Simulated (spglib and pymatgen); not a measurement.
```cif
data_H8K4Mg2
_chemical_formula_sum 'K4 Mg2 H8'
_space_group_name_H-M_alt 'I4/mmm'
_space_group_IT_number 139
_space_group_name_Hall '-I 4 2'
_cell_length_a 4.00893
_cell_length_b 4.00893
_cell_length_c 13.55292
_cell_angle_alpha 90.000
_cell_angle_beta 90.000
_cell_angle_gamma 90.000
loop_
_atom_site_label
_atom_site_type_symbol
_atom_site_symmetry_multiplicity
_atom_site_Wyckoff_symbol
_atom_site_fract_x
_atom_site_fract_y
_atom_site_fract_z
_atom_site_occupancy
K1 K 4 e 0.00000 0.00000 0.35608 1
Mg1 Mg 2 a 0.00000 0.00000 0.00000 1
H1 H 4 c 0.00000 0.50000 0.00000 1
H2 H 4 e 0.00000 0.00000 0.14805 1
```

Problem. Decompose the zone-centre vibrations into irreducible representations and say which are IR or Raman active.

Solution. Point group 4/mmm, 7 atoms in the primitive cell, 21 modes. Γ = 2A1g + 2Eg + 4A2u + B2u + 5Eu. Acoustic: A2u + Eu. IR active: 3A2u + 4Eu. Raman active: 2A1g + 2Eg. Silent: B2u. (Labels as in phonopy's character tables, standard setting.)

Coordinates from mp-23956 of the Materials Project (computed, not measured). By spglib and pymatgen, symprec 0.01 Å.
